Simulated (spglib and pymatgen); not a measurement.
Space group P4/mmm (No. 123); a = b = 4.208 Å, c = 8.429 Å, α = β = γ = 90.00°

```
atom  site  symmetry       x       y       z
----  ----  --------  ------  ------  ------
Ba      1a     4/mmm  0.0000  0.0000  0.0000
La      1b     4/mmm  0.0000  0.0000  0.5000
B       8t       .m.  0.2024  0.5000  0.2542
B       2h       4mm  0.5000  0.5000  0.4011
B       2h       4mm  0.5000  0.5000  0.1038
```

The cell is strained by +2 % along [111]; perpendicular directions and fractional coordinates are kept.

Question: What space group results, and how do the sites split?

Answer: Monoclinic, point group 2/m (order 4, from 16), Pearson symbol mS28. Sites in one of the equivalent settings:

Space group C2/m (No. 12); a = 5.990 Å, b = 5.951 Å, c = 8.542 Å, α = γ = 90.00°, β = 91.07°

```json
[
 {"atom": "Ba", "site": "2a", "symmetry": "2/m", "x": "0.0000", "y": "0.0000", "z": "0.0000"},
 {"atom": "La", "site": "2c", "symmetry": "2/m", "x": "0.5000", "y": "0.5000", "z": "0.5000"},
 {"atom": "B", "site": "8j", "symmetry": "1", "x": "0.1488", "y": "0.3512", "z": "0.2542"},
 {"atom": "B", "site": "8j", "symmetry": "1", "x": "0.3512", "y": "0.1488", "z": "0.2542"},
 {"atom": "B", "site": "4i", "symmetry": "m", "x": "0.0000", "y": "0.5000", "z": "0.4011"},
 {"atom": "B", "site": "4i", "symmetry": "m", "x": "0.0000", "y": "0.5000", "z": "0.1038"}
]
```

The structure is the DFT-relaxed one (GGA, GGA+U or r2SCAN) of Materials Project entry mp-1227841. Analysis: spglib and pymatgen, 0.01 Å.
